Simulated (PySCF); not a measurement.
Gas-phase reaction: BrCl + 3 InH2Cl → InBr + 2 InH3 + 4 Cl

Method: PySCF energies plus ideal-gas RRHO corrections (1 bar). † marks an energy on the PBE0/def2-TZVP geometry and frequencies. MP2 and CCSD(T) freeze the core. Open shells (unrestricted): Cl (multiplicity 2, electronic degeneracy 6); the rest are closed-shell singlets. Spin-orbit splitting is ignored; it lowers the true energy and changes the entropy of Cl. B3LYP is the form with VWN-RPA correlation. In: scalar-relativistic def2 core potential, no spin-orbit coupling. Br: all electrons, no relativistic terms. InH2Cl, InH3: computed as isolated molecules; such fragments, hydroxides, amides, oligomers or adducts are transient or little studied in the gas. MP2 isn't extrapolated to the basis-set limit; its ΔH°(298 K) is 779.2 kJ in def2-SVP and 869.3 kJ in def2-TZVPP. CCSD(T) isn't extrapolated to the basis-set limit; its ΔH°(298 K) is 734.0 kJ in def2-SVP and 818.2 kJ in def2-TZVPP. The harmonic model lacks anharmonicity and excited electronic states, which grow with temperature; levels with a mode under 35 cm⁻¹ are left out.

ΔH° and ΔS° at 298 K: B3LYP/def2-TZVP† 802 kJ, 323 J/K; CCSD(T)/def2-SVP† 734 kJ, 323 J/K; CCSD(T)/def2-TZVPP† 818 kJ, 323 J/K; MP2/def2-SVP† 779 kJ, 323 J/K.

**Question.** With the heat capacities included, give log10 K (1 bar) at 500, 600, 1000, 1800, 2000 K from B3LYP/def2-TZVP†, CCSD(T)/def2-SVP†, CCSD(T)/def2-TZVPP†, MP2/def2-SVP†.

**Answer.** 
| T (K) | B3LYP/def2-TZVP† | CCSD(T)/def2-SVP† | CCSD(T)/def2-TZVPP† | MP2/def2-SVP† |
|---|---|---|---|---|
| 500 | -66.8 | -59.8 | -68.6 | -64.5 |
| 600 | -52.8 | -47.0 | -54.3 | -50.9 |
| 1000 | -24.9 | -21.3 | -25.7 | -23.7 |
| 1800 | -6.2 | -4.2 | -6.7 | -5.5 |
| 2000 | -3.8 | -2.1 | -4.3 | -3.2 |
